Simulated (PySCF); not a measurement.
Gas-phase reaction: SiCl₂F₂ + 2 SiCl₂ → 2 SiCl₃F + Si

Energies from PySCF, thermal terms from the rigid-rotor harmonic-oscillator model, ideal gas at 1 bar. † marks an energy on the PBE0/def2-TZVP geometry and frequencies; other levels use their own. MP2 and CCSD(T) freeze the core. 6-31G* has spherical d functions here. Open shells (unrestricted): Si (multiplicity 3); the rest are closed-shell singlets. Spin-orbit splitting is ignored; it lowers the true energy and changes the entropy of Si. B3LYP is the form with VWN-RPA correlation. MP2 isn't extrapolated to the basis-set limit. CCSD(T) isn't extrapolated to the basis-set limit.

| level | ΔH°(298 K), kJ |
|---|---|
| B3LYP/6-31G* | 148 |
| B3LYP/def2-TZVP† | 155 |
| CCSD(T)/def2-SVP† | … |
| HF/6-31G* | 27 |
| MP2/def2-SVP† | 75 |
| MP2/def2-TZVPP† | 99 |
| PBE/def2-SVP | 153 |
| PBE/def2-TZVP† | … |
| PBE0/def2-TZVP | … |
| LDA/def2-TZVP† | 167 |
| ωB97X-V/def2-TZVP† | … |

**Question.** Some entries are withheld; supply them.

**Answer.** 
- CCSD(T)/def2-SVP†, ΔH°(298 K), kJ: 96
- PBE/def2-TZVP†, ΔH°(298 K), kJ: 157
- PBE0/def2-TZVP, ΔH°(298 K), kJ: 125
- ωB97X-V/def2-TZVP†, ΔH°(298 K), kJ: 119
